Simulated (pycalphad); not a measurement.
An equivalent pycalphad script:

```python
from pycalphad import Database, equilibrium, calculate, variables as v
import numpy as np
db = Database('COST507.tdb')
comps = ['TI', 'TA', 'VA']
phases = ['BCC_A2', 'HCP_A3', 'LIQUID']
eq = equilibrium(db, comps, phases, {v.X('TA'): 0.114, v.T: np.arange(2850, 499, -50), v.P: 101325, v.N: 1}, output=['HM', 'SM'])
```

Computed with pycalphad from the COST 507 light-alloy database (1999), at 1 atm. The data set is of 1999 and partly superseded. Amounts are mole fractions of atoms. Kinetics are ignored, which matters at the lower temperatures.

Results at three of the temperatures:

```
T = 2800.00 K, P = 101325 Pa, N = 1 mol of atoms
G = -219962 J/mol, H = 110514 J/mol, S = 118.03 J/(mol K)  (SER reference)
chemical potentials (J/mol): Ti -214777, Ta -260259
phase             fraction      x(Ti)      x(Ta)
LIQUID              1.0000     0.8860     0.1140
```

```
T = 2700.00 K, P = 101325 Pa, N = 1 mol of atoms
G = -208242 J/mol, H = 105947 J/mol, S = 116.37 J/(mol K)  (SER reference)
chemical potentials (J/mol): Ti -203262, Ta -246940
phase             fraction      x(Ti)      x(Ta)
LIQUID              1.0000     0.8860     0.1140
```

```
T = 2500.00 K, P = 101325 Pa, N = 1 mol of atoms
G = -185315 J/mol, H = 96828 J/mol, S = 112.86 J/(mol K)  (SER reference)
chemical potentials (J/mol): Ti -180755, Ta -220757
phase             fraction      x(Ti)      x(Ta)
LIQUID              1.0000     0.8860     0.1140
```

Changes of the phase set, refined by bisection:

```
T (K)      phases above     phases below
------  ---------------  ---------------
2078.4           LIQUID  BCC_A2 + LIQUID
2029.2  BCC_A2 + LIQUID           BCC_A2
1013.8           BCC_A2  BCC_A2 + HCP_A3
```

BCC_A2 is bcc; HCP_A3 is hcp.
